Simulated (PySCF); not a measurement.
Gas-phase reaction: 3 GeF₄ + GeH₂ + H₂ = 4 GeHF₃

Energies from PySCF, thermal terms from the rigid-rotor harmonic-oscillator model, ideal gas at 1 bar. † marks an energy on the PBE0/def2-TZVP geometry and frequencies. All species are closed-shell singlets. Ge: all electrons, no relativistic terms. GeH₂, GeHF₃: computed as isolated molecules; such fragments, hydroxides, amides, oligomers or adducts are transient or little studied in the gas.

M06-2X/def2-TZVP† gives ΔH°(298 K) = -222 kJ.

**Question.** What do LDA/def2-TZVP†, ωB97M-V/def2-TZVP†, HF/def2-TZVP† give?

**Answer.** LDA/def2-TZVP†: -271 kJ; ωB97M-V/def2-TZVP†: -226 kJ; HF/def2-TZVP†: -219 kJ. For scale, ΔH°(298 K) is -222 kJ at this level, -226 kJ at ωB97M-V/def2-TZVP†, and runs from -333 to -207 kJ over the 20 levels computed.
